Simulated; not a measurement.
# Al2SeTe bilayer (AB) in a perpendicular field, part 3 of 3

Wanted: the out-of-plane response of the Al2SeTe bilayer (AB). A positive field points along +c.

Plane-wave DFT, PBE-D3(BJ), built-in PAW.

So far. Step 7 (Single point, field 0.25 V/Å): The dipole is 0.237 e·Å, 0.258 e·Å from its value without field, and the gap 1.143 eV. Step 8 (Atoms held, field -0.25 V/Å): The dipole is -0.278 e·Å, -0.257 e·Å from its value without field, and the gap 1.225 eV.

## 9. Response, atoms held

This step: plane-wave DFT, PBE-D3(BJ), built-in PAW; response to a field along the normal, atoms held.

The dipoles give the slope, and the difference of two potentials shows where the field is screened.

This step gave:

| Item | Value |
| --- | --- |
| equivalent conductor thickness p/(ε₀AE) | 14.14 Å |
| distance between the outer atoms | 13.34 Å |

Table of dipole of the cell by applied field:

```tsv
applied field (V/Å)	dipole of the cell (e·Å)
-0.250	-0.278
-0.030	-0.0518
0.000	-0.0209
0.030	0.01000
0.150	0.134
0.250	0.237
```

Local field over the applied field, running mean. From the potentials at -0.03 and 0.03 V/Å; running mean over 2.5 Å. The local field over applied field by z:

```tsv
z (Å)	local field over applied field
4.5	0.997
5.0	0.991
5.5	0.977
6.0	0.941
6.5	0.864
7.0	0.730
7.5	0.560
8.0	0.381
8.5	0.215
9.0	0.0976
9.5	0.0604
10.0	0.0675
10.5	0.0837
11.0	0.112
11.5	0.141
12.0	0.133
12.5	0.107
13.0	0.0968
13.5	0.102
14.0	0.138
14.5	0.212
15.0	0.284
15.5	0.314
16.0	0.298
16.5	0.231
17.0	0.137
17.5	0.0695
18.0	0.0565
18.5	0.0681
19.0	0.0886
19.5	0.122
20.0	0.142
20.5	0.124
21.0	0.104
21.5	0.101
22.0	0.120
22.5	0.195
23.0	0.340
23.5	0.515
24.0	0.688
24.5	0.836
25.0	0.928
25.5	0.972
26.0	0.990
26.5	0.996
27.0	0.999
```

Electrons, planar mean, per unit field. The induced electron density by z:

z (Å), induced electron density (e/Å³ per V/Å) and a bar from the least value:
```
        5    0.00004 ##############
        6    0.00029 ###############
        7    0.00166 ######################
        8    0.00319 ##############################
        9    0.00074 #################
       10   -0.00107 ########
       11    0.00050 ################
       12   -0.00072 ##########
       13    0.00126 ####################
       14   -0.00068 ##########
       15   -0.00221 ##
       16    0.00184 #######################
       17    0.00100 ###################
       18   -0.00006 #############
       19   -0.00057 ##########
       20   -0.00017 ############
       21    0.00089 ##################
       22   -0.00039 ###########
       23   -0.00255 
       24   -0.00205 ###
       25   -0.00036 ###########
       26   -0.00005 #############
       27   -0.00001 #############
```

The smaller of the gaps on the path and on the k-mesh, counted as 0 under 0.03 eV. Gap against applied field:

```tsv
applied field (V/Å)	gap (eV)
-0.250	1.23
-0.030	1.37
0.000	1.35
0.030	1.33
0.150	1.23
0.250	1.14
```

By hand: between -0.03 and 0.03 V/Å the dipole changes by 0.06178 e·Å, a slope of 1.030 e·Å²/V. A perfect conductor of thickness t has p = ε₀AEt, so t = 180.95 × 1.030 / 13.179 = 14.14 Å (e/ε₀ = 180.95 V·Å, A in Å²).

The induced dipole is that of a conductor 14.14 Å thick.

## 10. The same run with other settings

This step: plane-wave DFT, PBE-D3(BJ), built-in PAW.

An input spoilt on purpose, to show how the run answers: it repeats the earlier run at 0.03 V/Å with total_charge to 4, and scf.max_iter set to 80.

File input.yaml:

```yaml
crystal:
  lattice:
    - [3.9010329971, 0.0, 0.0]
    - [-1.9505164986, 3.3783936765, 0.0]
    - [0.0, 0.0, 31.3395486072]
  atoms:
    - { symbol: Te, position: [0.3333333333, 0.6666666667, 0.2871770782] }
    - { symbol: Al, position: [0.0, 0.0, 0.3308013985] }
    - { symbol: Al, position: [0.0, 0.0, 0.412280514] }
    - { symbol: Se, position: [0.3333333333, 0.6666666667, 0.4471659584] }
    - { symbol: Te, position: [0.6666666667, 0.3333333333, 0.5527921941] }
    - { symbol: Al, position: [0.3333333333, 0.6666666667, 0.5963888159] }
    - { symbol: Al, position: [0.3333333333, 0.6666666667, 0.6778913731] }
    - { symbol: Se, position: [0.6666666667, 0.3333333333, 0.7128229218] }
kpoints:
  mp_grid: { grid: [12, 12, 1] }
  band_path:
    path: [[0, 0, 0], [0.5, 0, 0], [0.33333333, 0.33333333, 0], [0, 0, 0]]
    npoints: 16
hamiltonian:
  xc: pbe
  dispersion: d3bj
scf:
  occupations: { method: fermi_dirac, width: 0.02585 }
  convergence: { dr2_threshold: 1.0e-10 }
  max_iter: 80
efield:
  axis: 3
  dipole_correction: true
  ramp_position: 0.97
  ramp_width: 0.06
  amplitude: 0.03
output:
  write_potential: true
  write_density: true
  volumetric_format: npy
total_charge: 4
```

Started as:

```bash
$ dft run input.yaml --threads 4 --pin off --max-ram 6144MiB --backend cpu --events-out ev --progress --plain --runs-dir out
```

Numbers of over 12 decimals in the logs are rounded to 6 here.

The program printed:

```text
Error: efield: with total_charge ≠ 0 without external_charges — the saw-weighted dipole of a charged cell depends on the ramp position (the isolated-slab reference a dipole correction restores does not exist for a charged slab), so the field energy is ill-defined under the jellium convention; neutralise the cell or drop the efield: block, which crystal.periodic lets a charged slab do
```

It took 0.02 s on 4 threads of Intel Xeon Platinum 8375C at 2.90GHz (Ice Lake), shared host; peak memory 0.043 GiB.

The run ended with an error.

The program's message: “Error: efield: with total_charge ≠ 0 without external_charges — the saw-weighted dipole of a charged cell depends on the ramp position (the isolated-slab reference a dipole correction restores does no …”

The fault put into the input: a net charge in a cell with a dipole correction and no gate.

## 11. A changed input: basis.ecutwfc = "51.4 Ry"

Another changed input: it repeats the earlier run at 0.03 V/Å with basis.ecutwfc to 51.4 Ry.

input.yaml: that of step 10 with these lines changed.

```diff
@@ -25,3 +25,2 @@
   convergence: { dr2_threshold: 1.0e-10 }
-  max_iter: 80
 efield:
@@ -36,2 +35,3 @@
   volumetric_format: npy
-total_charge: 4
+basis:
+  ecutwfc: "51.4 Ry"
```

The program printed:

```text
[...]
Crystal: 8 atoms, lattice volume = 413.031 Å³
Basis set: ecut = 699.332627 eV, 17457 PW (Γ)
Bands: 46, of which v1, the nominal top of the filled ones, is band 38 counted from 1 (37 counted from 0)
Symmetry: 6 space group operations
[...]
k-points: 19 of 144 (time reversal used)
[...]
SCF iter  14: F=-27054.254813 eV  HF=-27054.254813 eV  |F-HF|=1.49e-10  |Δ(HF+E_count)|=  1.24e-10  Δρ=6.70e-8  dr2=8.59e-11  ethr=1.00e-12  p=0.010 e·Å  D=4.38e-3 V/Å  ΔV_dip=-0.14 eV  dr2_dipole=4.22e-11  V_vac-E_F(+/−)=4.90/4.17 eV  ⟨swp⟩=13.3  Hψ=2970  notcnv=0
SCF 1 converged in 14 iterations: F = -27054.254813 eV  dr2 = 8.59e-11
[...]
SCF converged after 14 iterations
Free energy (F): -27054.254813 eV
[...]
Internal energy: -27054.254813 eV  (E = F + TS)
E sigma→0 (E₀):  -27054.254813 eV
Fermi energy:    1.322427 eV
Dipole field:    D = 0.004377 V/Å  (p = 0.009990 e·Å, saw-weighted, corrected)
Work function:   not extracted (applied field tilts the vacuum); planar V_es + V_field profile in the machine report
[...]
--- Band table (eV; the first three rows and the last of 19) ---
  k-point 0: bands = [... 34 lower, 0.5242, 0.5563, 0.6584, 0.6584, 2.4247, 2.7729, 4.0993, 4.3387, ... 4 higher]
  k-point 1: bands = [... 34 lower, 0.1891, 0.3872, 0.5225, 0.6027, 2.8325, 3.1309, 4.2029, 4.3804, ... 4 higher]
  k-point 2: bands = [... 34 lower, 0.0618, 0.0660, 0.1995, 0.5609, 3.2261, 3.4595, 3.7674, 4.0216, ... 4 higher]
  k-point 18: bands = [... 34 lower, -1.0882, -0.9886, -0.9039, -0.7434, 2.1712, 2.2994, 3.8448, 3.9059, ... 4 higher]
```

Wall time 34 s (4 threads); peak memory 1.9 GiB.

This step gave:

| Quantity | Value |
| --- | --- |
| gap on the k-mesh | 1.329 eV |
| dipole along the normal | 0.009990 e·Å |
| gap along the path | 1.329 eV |
| smallest direct gap along the path | 1.766 eV |
| gap, the smaller of path and mesh | 1.329 eV |

Electronic bands along the path, in eV, zero at the Fermi level of the run, which the smearing sets inside the gap:

```tsv
point	band 35	band 36	band 37	band 38	band 39	band 40	band 41	band 42
Γ	-0.80	-0.77	-0.66	-0.66	1.10	1.45	2.78	3.02
halfway	-1.63	-1.49	-1.29	-0.96	1.42	1.66	2.28	2.47
M	-2.21	-2.19	-2.07	-2.00	0.67	1.00	1.55	1.76
halfway	-2.62	-2.34	-2.09	-1.99	1.11	1.29	2.18	2.50
K	-2.41	-2.31	-2.23	-2.07	0.85	0.98	2.52	2.58
halfway	-2.41	-2.28	-1.27	-1.05	1.96	2.15	2.72	2.94
Γ	-0.80	-0.77	-0.66	-0.66	1.10	1.45	2.78	3.02
```

```tsv
quantity	this run	earlier run	difference
dipole along the normal (e·Å)	0.009990	0.009999	-8.7e-6
gap along the path (eV)	1.329	1.329	-9.6e-5
smallest direct gap along the path (eV)	1.766	1.766	-1.3e-4
gap on the k-mesh (eV)	1.329	1.329	-9.6e-5
```

Nothing in the table moves by 0.01 in its unit (for the dipole 0.5 % and 5e-5 e·Å).

## 12. Outcome

```yaml
gap_without_field: 1.35 eV
ionisation_energy_upper_face: 5.36 eV
electron_affinity_upper_face: 4.01 eV
step_between_the_vacuum_levels: 0.287 eV
equivalent_conductor_thickness_atoms_held: 14.1 Å
```

**Reading.** The induced dipole equals that of a perfect conductor 14.14 Å thick, while the outer atoms lie 13.34 Å apart; an out-of-plane ε follows only once a thickness t is chosen, by 1 − 1/ε = 14.14 Å / t. The two faces differ: the vacuum level above lies 0.29 eV higher than the one below. The gap goes from 1.35 eV to 1.23 eV at -0.25 V/Å. With the field reversed the gap is 1.14 eV at 0.25 V/Å. Semilocal functionals give gaps that are too small, and excitons are not included. Spin-orbit coupling is left out, which matters for the bands of elements this heavy.

[Logs are printed without paths, hosts, clocks, repeated set-up lines and the standing remarks that a program may print on its own settings, such as how far it seeks lower states.]

[Hosts, paths, dates, database ids (printed as entryN), source tags and the programs' standing remarks are cut or masked in the printed files.]

[Maps of the electrostatic potential energy from the program leave out the sawtooth potential of an applied field or a dipole correction, so their vacuum need not be flat; planar profiles and work functions include it.]
